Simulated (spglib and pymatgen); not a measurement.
```cif
data_AlEr3N
_chemical_formula_sum 'Er3 Al1 N1'
_space_group_name_H-M_alt 'Pm-3m'
_space_group_IT_number 221
_space_group_name_Hall '-P 4 2 3'
_cell_length_a 4.68651
_cell_length_b 4.68651
_cell_length_c 4.68651
_cell_angle_alpha 90.000
_cell_angle_beta 90.000
_cell_angle_gamma 90.000
loop_
_atom_site_label
_atom_site_type_symbol
_atom_site_symmetry_multiplicity
_atom_site_Wyckoff_symbol
_atom_site_fract_x
_atom_site_fract_y
_atom_site_fract_z
_atom_site_occupancy
Er1 Er 3 c 0.00000 0.50000 0.50000 1
Al1 Al 1 a 0.00000 0.00000 0.00000 1
N1 N 1 b 0.50000 0.50000 0.50000 1
```

**Question.** Describe the stacking of atomic layers parallel to (111) and the surface mesh of an ideal cut.

**Answer.** Surface mesh 6.628 Å × 6.628 Å, angle 120.0°, area 38.04 Å². The stacking repeats (up to a lateral shift) every 2.706 Å. Layers (atoms within 0.1 Å grouped), per mesh:

| layer | height (Å) | atoms | gap to next (Å) |
|---|---|---|---|
| 1 | 0.00 | Er3 Al | 1.35 |
| 2 | 1.35 | N | 1.35 |

Structure: Materials Project mp-1017558, relaxed with DFT. Analysis: spglib and pymatgen, 0.01 Å.
